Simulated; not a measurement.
Input:

Input for the program:
```yaml
crystal:
  periodic: [false, false, false]
  atoms:
    - {symbol: Sc, position_ang: [-0.00000000, -0.00000000, -1.86939877]}
    - {symbol: I, position_ang: [0.00000000, 0.00000000, 0.74070517]}
basis:
  gaussian:
    orbitals: def2-TZVP
hamiltonian:
  xc: {name: PBE}
relax: {f_tol: 0.003, max_steps: 100}
```

Problem. Predict the final energy.

Solution. -1058.16975 Eh (PBE/def2-TZVP). The basis has 95 functions.
